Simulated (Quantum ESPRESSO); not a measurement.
Troubleshooting Quantum ESPRESSO: a failed run on Ga (P1, 4 atoms in the cell). The aim is a zone-centre phonon calculation with DFT, PBE, plane waves, PseudoDojo standard norm-conserving (PBE) pseudopotentials.

The self-consistent step had converged with these keywords: prefix = run; ecutwfc = 80 Ry; occupations = smearing; smearing = mp; degauss = 0.0036749 Ry; potentials = {Ga: Ga.upf}; K_POINTS = automatic 5 5 4 0 0 0; conv_thr = 1e-10 Ry. The next shown step is ph.x.

This input was run:

```fortran
phonons at the zone centre
&inputph
  prefix = 'pwscf'
  outdir = './out'
  tr2_ph = 1.0d-14
  fildyn = 'dyn.G'
/
0.0 0.0 0.0
```

Log, with long lists cut:

```
     Reading xml data from directory:

     ./out/pwscf.save/
     Message from routine qexsd_readschema :
     xml data file ./out/pwscf.save/data-file-schema.xml not found

 %%%%%%%%%%%%%%%%%%%%%%%%%%%%%%%%%%%%%%%%%%%%%%%%%%%%%%%%%%%%%%%%%%%%%%%%%%%%%%
     Error in routine read_xml_file (1):
     fatal error reading xml file
 %%%%%%%%%%%%%%%%%%%%%%%%%%%%%%%%%%%%%%%%%%%%%%%%%%%%%%%%%%%%%%%%%%%%%%%%%%%%%%

     stopping ...
```

Task: Read the log: what does the program object to, and what is the fix?

Result: The fault is another prefix in a later step of the chain. A later step finds the saved data by prefix and folder. To fix it, use one prefix throughout. The program stopped in the step ph.x before computing anything there.

On the sound input: the starting cell comes from a database of computed structures (which also holds hypothetical and non-ambient phases and stackings), without a prior relaxation at this level. Its atoms were displaced at random from the sites of space group no. 64. With a pressure of about 3 GPa the cell is away from its equilibrium volume at this level. Without a gap this mesh is coarse (it stands for a supercell whose shortest vector is 18 Å).
